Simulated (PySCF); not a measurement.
Gas-phase reaction: SnCl3 + H2O2 ⇌ Sn(OH)2 + 3 Cl

Method: PySCF energies plus ideal-gas RRHO corrections (1 bar). † marks an energy on the PBE0/def2-TZVP geometry and frequencies; other levels use their own. Open shells (unrestricted): SnCl3 (multiplicity 2), Cl (multiplicity 2); the rest are closed-shell singlets. Spin-orbit splitting is ignored; it lowers the true energy and changes the entropy of Cl. Sn: scalar-relativistic def2 core potential, no spin-orbit coupling. SnCl3, Sn(OH)2: computed as isolated molecules; such fragments, hydroxides, amides, oligomers or adducts are transient or little studied in the gas.

```json
[
 {"level": "M06-2X/def2-TZVP†", "ΔH°(298 K), kJ": "411"},
 {"level": "PBE/def2-TZVP†", "ΔH°(298 K), kJ": "[?]"},
 {"level": "PBE0/def2-QZVP†", "ΔH°(298 K), kJ": "404"},
 {"level": "PBE0/def2-SVP†", "ΔH°(298 K), kJ": "[?]"},
 {"level": "PBE0/def2-TZVP", "ΔH°(298 K), kJ": "[?]"},
 {"level": "ωB97M-V/def2-TZVP†", "ΔH°(298 K), kJ": "401"}
]
```

Problem. Fill in the missing entries.

Solution. 
- PBE/def2-TZVP†, ΔH°(298 K), kJ: 429
- PBE0/def2-SVP†, ΔH°(298 K), kJ: 425
- PBE0/def2-TZVP, ΔH°(298 K), kJ: 408
